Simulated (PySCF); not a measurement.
Calculation: PBE0-D3(BJ)/def2-TZVP // PBE0-D3(BJ)/def2-SVP in PySCF. Isolated molecules, 0 K electronic values unless said otherwise. One relaxed conformer stands for a flexible species; it need not be the lowest. Excitations are Tamm–Dancoff values on a coarser integration grid. The basis has no diffuse functions, so Rydberg states are missing or too high.

Reference species (SMILES): `C[O][Ge]([O]C)([O]C)[O]C` (neutral, multiplicity 1).

```json
{
 "HOMO–LUMO gap": "8.32 eV",
 "S1 oscillator strength": "0.015",
 "S1 excitation (TDA)": "6.89 eV"
}
```

Changed species: `[O](C)[Ge]([O]C)([O]C)[Br]` (3 of 4 Br replaced by OCH3; the reference has 4 of 4 Br replaced by OCH3).

Question: Give the shifts of the HOMO–LUMO gap, S1 oscillator strength and S1 excitation (TDA).

Answer: the HOMO–LUMO gap falls by 0.53 eV, to 7.79 eV; the S1 oscillator strength drops by 0.011, to 0.004; the S1 excitation (TDA) decreases by 0.55 eV, to 6.34 eV.
